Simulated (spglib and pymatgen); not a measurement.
Space group Cm (No. 8); a = 7.630 Å, b = 7.519 Å, c = 5.335 Å, α = 90.00°, β = 91.29°, γ = 90.00°

| atom | site | symmetry | x | y | z |
|---|---|---|---|---|---|
| K | 2a | m | 0.4960 | 0.5000 | 0.0011 |
| Ge | 2a | m | 0.4782 | 0.0000 | 0.5328 |
| Cl | 4b | 1 | 0.2590 | 0.2353 | 0.5186 |
| Cl | 2a | m | 0.0003 | 0.5000 | 0.9925 |

Question: Do the factor-group analysis of the Γ-point phonons.

Answer: Point group m, 5 atoms in the primitive cell, 15 modes. Γ = 9A' + 6A''. Acoustic: 2A' + A''. IR active: 7A' + 5A''. Raman active: 7A' + 5A''. Silent: none. (Labels as in phonopy's character tables, standard setting.)

Question: Which tensor components does the point group allow?

Answer: 
* **Point group**: m
* **Centre of inversion**: no
* **Chiral (Sohncke) group**: no
* **Spontaneous polarisation**: allowed, components x, z
* **Dielectric tensor**: 4 independent; non-zero ε11, ε22, ε33, ε13
* **Piezoelectric tensor**: 10 independent; non-zero d11, d12, d13, d15, d24, d26, d31, d32, d33, d35
* **Elastic tensor**: 13 independent; non-zero C11, C12, C13, C15, C22, C23, C25, C33, C35, C44, C46, C55, C66

(Cartesian frame: b along y, a along x; Voigt indices.)

Coordinates from mp-998231 of the Materials Project (computed, not measured). By spglib and pymatgen, symprec 0.01 Å.
